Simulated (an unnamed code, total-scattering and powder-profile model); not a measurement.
# Two scans of Be2Cu3P

Space group R-3m (no. 166), a = 4.7453 Å, c = 10.5865 Å.

```csv
site,atom,x,y,z
9d,Cu,1/3,1/6,1/6
3a,P,0,0,0
6c,Be,1/3,2/3,0.2866
```

A made-up structure: cell and coordinates come from a PBEsol relaxation of a made-up starting structure.

Simulated profile: kinematic lines, pseudo-Voigt shape with a Gaussian part from the instrument and a Lorentzian part 0.9λ/(D cos θ) + 4ε tan θ from the sample; no absorption or asymmetry.

Set-up: Mo Kα1+Kα2 X-rays, λ = 0.709319 Å (Kα1); 2° to 45° in steps of 0.013°; instrument width H² = U tan²θ + V tan θ + W with U = 0.0214, V = -0.00325, W = 0.00407 deg²; strongest peak 100000 counts, Poisson noise, background 5 % of it at low angle.

Reference scan (large, strain-free, randomly oriented crystallites), peaks as picked:

```
2θ (°)  height  FWHM (°)
10.626   100.0     0.103
11.538    91.2     0.105
12.547    10.6     0.082
17.193     2.5     0.069
17.298     1.2     0.042
18.343     7.4     0.067
18.455     3.5     0.051
20.253    72.3     0.066
20.378    35.0     0.056
20.754    42.6     0.067
20.881    21.3     0.057
21.340    99.1     0.067
21.471    48.7     0.059
21.722    19.5     0.067
21.855     9.4     0.060
23.191    25.0     0.067
23.334    12.3     0.062
25.244    51.3     0.068
25.399    25.2     0.065
26.686    13.5     0.069
26.850     6.6     0.066
27.534     2.1     0.067
27.834    19.8     0.069
28.006     9.6     0.068
```

Second sample, same set-up:

```
2θ (°)  height  FWHM (°)
10.638   100.0     0.182
11.551    90.3     0.178
12.557    10.9     0.177
17.205     2.4     0.209
18.355     6.8     0.214
20.260    64.6     0.214
20.760    41.6     0.205
21.346    89.3     0.246
21.719    22.5     0.082
23.196    21.7     0.249
25.248    43.9     0.264
26.691    11.8     0.267
27.837    17.2     0.281
28.954     5.7     0.297
30.707     2.2     0.296
32.252     8.3     0.176
32.901     8.2     0.155
33.096     4.8     0.057
33.860     9.6     0.169
34.065     5.5     0.063
34.793    16.2     0.189
35.008    10.2     0.089
36.479     4.4     0.081
36.768    12.7     0.120
```

Picked widths are read at half the prominence, so those of peaks with close neighbours or at the end of the range are artefacts.

With this source every line has a Kα2 partner of half the height 0.693° tan θ higher; where the pair is resolved both are picked and the widths read narrow. Widths of the Kα1 components of isolated lines, as a doublet fit would give them without noise (reference, second sample): 101 0.063° and 0.150°, 003 0.063° and 0.150°, 012 0.063° and 0.150°, 110 0.064° and 0.151°, 104 0.064° and 0.152°, 021 0.065° and 0.153°, 113 0.065° and 0.153°, 006 0.066° and 0.154°, 024 0.066° and 0.155°, 211 0.067° and 0.156°, 214 0.069° and 0.158°, 303 0.070° and 0.159°.

Q: Name the cause of the difference and estimate its size.

The peaks are wider. Take the Kα1 widths H, against H₀ of the reference:

| hkl | 2θ (°) | H (°) | H₀ (°) | β cos θ (10⁻³) | 4 sin θ |
| --- | --- | --- | --- | --- | --- |
| 101 | 10.62 | 0.150 | 0.063 | 2.150 | 0.370 |
| 003 | 11.54 | 0.150 | 0.063 | 2.153 | 0.402 |
| 012 | 12.55 | 0.150 | 0.063 | 2.151 | 0.437 |
| 110 | 17.19 | 0.151 | 0.064 | 2.151 | 0.598 |
| 104 | 18.34 | 0.152 | 0.064 | 2.151 | 0.638 |
| 021 | 20.25 | 0.153 | 0.065 | 2.152 | 0.703 |
| 113 | 20.75 | 0.153 | 0.065 | 2.153 | 0.721 |
| 006 | 23.19 | 0.154 | 0.066 | 2.153 | 0.804 |
| 024 | 25.24 | 0.155 | 0.066 | 2.153 | 0.874 |
| 211 | 26.69 | 0.156 | 0.067 | 2.153 | 0.923 |
| 214 | 30.70 | 0.158 | 0.069 | 2.155 | 1.059 |
| 303 | 32.25 | 0.159 | 0.070 | 2.156 | 1.111 |

With β = H − H₀²/H in radians, a Williamson–Hall line β cos θ = 0.9λ/D + 4ε sin θ has intercept 2.149×10⁻³ and slope 0.006×10⁻³, so D ≈ 30 nm and no strain shows.

The simulation used crystallites of 30 nm.

The run (unnamed code, cell relaxation, PBEsol, spin-polarised, Be2Cu3P, 6 atoms, k-mesh 8×8×8, cutoff 420 eV) took 39 s on 4 threads of Arm Neoverse V1, shared host.

[Logs are printed without paths, hosts, clocks, repeated set-up lines and the standing remarks that a program may print on its own settings, such as how far it seeks lower states.]

[A formula made up here can match a known compound.]
